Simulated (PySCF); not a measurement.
Gas-phase reaction: WCl6 + 3 H2 + 3 O → WO3 + 6 HCl

Method: PySCF energies plus ideal-gas RRHO corrections (1 bar). † marks an energy on the PBE0/def2-TZVP geometry and frequencies; other levels use their own. Open shells (unrestricted): O (multiplicity 3, electronic degeneracy 9); the rest are closed-shell singlets. Spin-orbit splitting is ignored; it lowers the true energy and changes the entropy of O. B3LYP is the form with VWN-RPA correlation. W: scalar-relativistic def2 core potential, no spin-orbit coupling. The harmonic model lacks anharmonicity and excited electronic states, which grow with temperature; levels with a mode under 35 cm⁻¹ are left out. Soft modes under 120 cm⁻¹ make the harmonic entropy rough for WCl6.

```tsv
level	ΔE electronic, kJ	ΔH°(298 K), kJ	ΔS°(298 K), J/K	ΔG°(2000 K), kJ
B3LYP/def2-TZVP†	-1125	-1104	113	-1223
PBE/def2-SVP	-1178	-1158	110	-1272
PBE0/def2-QZVP†	-1113	-1092	113	-1210
PBE0/def2-SVP†	-1073	-1053	113	-1171
PBE0/def2-TZVP	-1087	-1066	113	-1185
r2SCAN/def2-TZVP†	-1066	-1045	113	-1163
LDA/def2-TZVP†	-1356	-1335	113	-1453
ωB97M-V/def2-TZVP†	-1106	-1085	113	-1204
ωB97X-V/def2-TZVP†	-1123	-1102	113	-1221
```
ΔH° is lowest at LDA/def2-TZVP† and highest at r2SCAN/def2-TZVP†. No reference value is set beside these.
